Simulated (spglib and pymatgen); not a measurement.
Total pair distribution g(r) of the ideal crystal, all pairs weighted alike, broadened by a Gaussian of σ = 0.08 Å:

(r (Å), g(r)): (2.7, 0.00); (2.8, 0.16); (2.9, 2.34); (3.0, 7.14); (3.1, 4.58); (3.2, 0.62); (3.3, 0.27); (3.4, 2.21); (3.5, 4.13); (3.6, 1.62); (3.7, 0.13); (3.8, 0.00); (3.9, 0.00); (4.0, 0.00); (4.1, 0.00); (4.2, 0.00); (4.3, 0.00); (4.4, 0.00); (4.5, 0.00); (4.6, 0.00); (4.7, 0.05); (4.8, 0.93); (4.9, 3.71); (5.0, 3.09); (5.1, 0.54); (5.2, 0.02); (5.3, 0.00); (5.4, 0.00); (5.5, 0.01); (5.6, 0.35); (5.7, 3.15); (5.8, 6.03); (5.9, 2.74); (6.0, 1.73)

Question: To which candidate does the pair distribution belong?
A) TmZn12, I4/mmm (No. 139), a = b = 8.7457 Å, c = 5.0916 Å, α = β = γ = 90.00°
B) TmZn, Pm-3m (No. 221), a = b = c = 3.4937 Å, α = β = γ = 90.00°
C) ZnO, P6₃mc (No. 186), a = b = 3.2373 Å, c = 5.2221 Å, α = β = 90.00°, γ = 120.00°
D) ZnSe, F-43m (No. 216), a = b = c = 5.6649 Å, α = β = γ = 90.00°

Answer: B, TmZn, Pm-3m (No. 221), a = b = c = 3.4937 Å, α = β = γ = 90.00°

Other candidates: TmZn12, DFT-relaxed, Materials Project mp-1103916; ZnO, DFT-relaxed, Materials Project mp-2133; ZnSe, DFT-relaxed, Materials Project mp-1190.

The structure is the DFT-relaxed one (GGA, GGA+U or r2SCAN) of Materials Project entry mp-2316. Analysis: spglib and pymatgen, 0.01 Å.
